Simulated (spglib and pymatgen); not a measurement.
An unreduced description of a crystal follows.

```xyz
32
Lattice="-10.0910 -11.7190 0.7624 -1.8864 -7.7485 -3.3057 -3.3736 -11.3959 1.4294" Properties=species:S:1:pos:R:3 pbc="T T T"
C     -5.0385   -12.4162     1.1106
C     -6.1055   -11.3150     0.7938
C     -4.2248    -5.4518     0.1163
C     -3.5996    -6.8337     0.4705
Cd    -5.7271   -17.4822    -0.9825
Cd    -7.3386   -13.9726    -0.3391
H     -3.3629   -11.0828    -0.9658
H    -10.0815   -18.3719    -0.1832
H     -6.1316    -8.8526    -0.2542
H    -10.1112   -14.7512    -0.8778
H     -9.6654   -17.1690    -1.1327
H     -9.8134   -20.5011    -0.3525
H     -3.4817   -11.5669    -2.4339
H    -12.5743   -20.6468     0.7538
H    -10.6453   -22.4974    -1.3585
H    -12.8132   -25.8237    -0.7946
H    -11.3909   -21.1172    -1.8511
H    -11.8304   -22.0169     1.2244
O     -7.1578   -11.6745     0.1934
O     -2.6757    -7.2636    -0.2724
O     -7.7472   -17.8658    -2.1548
O    -10.4174   -24.1675    -1.0278
O    -10.5015   -21.5543    -1.6628
O    -10.4083   -17.5064    -0.5896
O     -9.5036   -19.8137     0.2925
O     -2.5348    -8.3968    -2.9615
O    -12.7152   -21.5979     1.0329
O     -7.1134   -16.2540     0.5272
O     -5.2362   -13.5953     0.6952
O     -3.6770   -11.8391    -1.5175
O     -9.2902   -14.9200    -1.3914
O     -5.9513   -15.1823    -1.8114
```

Task: Find the space group, the conventional cell and the occupied Wyckoff positions.

Result: Triclinic, point group 1, Pearson symbol aP32; the primitive cell holds 32 atoms. Sites, in one of the equivalent choices of origin:

Space group P1 (No. 1); a = 6.1593 Å, b = 6.7582 Å, c = 8.6328 Å, α = 72.67°, β = 73.15°, γ = 78.90°

```csv
atom,site,symmetry,x,y,z
Cd,1a,1,0.7284,0.0530,0.3452
Cd,1a,1,0.6247,0.4338,0.9252
H,1a,1,0.9664,0.6548,0.3229
H,1a,1,0.7341,0.6572,0.2769
H,1a,1,0.2917,0.9175,0.4524
H,1a,1,0.4446,0.7414,0.5646
H,1a,1,0.8961,0.7577,0.7060
H,1a,1,0.0531,0.5806,0.8176
H,1a,1,0.3830,0.7554,0.0843
H,1a,1,0.6246,0.8229,0.0095
H,1a,1,0.2940,0.4696,0.4186
H,1a,1,0.0731,0.5267,0.5528
H,1a,1,0.0912,0.9892,0.8844
H,1a,1,0.2902,0.9711,0.7290
C,1a,1,0.6172,0.3462,0.5894
C,1a,1,0.7245,0.1354,0.6898
C,1a,1,0.2468,0.1665,0.1929
C,1a,1,0.1100,0.3237,0.0724
O,1a,1,0.5935,0.3554,0.4456
O,1a,1,0.5588,0.4968,0.6570
O,1a,1,0.7924,0.9898,0.6159
O,1a,1,0.7372,0.1208,0.8366
O,1a,1,0.4527,0.1960,0.1722
O,1a,1,0.1456,0.0207,0.3021
O,1a,1,0.2097,0.4709,0.9640
O,1a,1,0.9051,0.2909,0.0936
O,1a,1,0.8508,0.7462,0.2618
O,1a,1,0.3986,0.8942,0.5258
O,1a,1,0.9427,0.6035,0.7469
O,1a,1,0.5441,0.7003,0.0743
O,1a,1,0.1268,0.5004,0.4399
O,1a,1,0.2557,0.9938,0.8419
```

Structure: Materials Project mp-1198011, relaxed with DFT. Worked out with spglib and pymatgen to 0.01 Å.
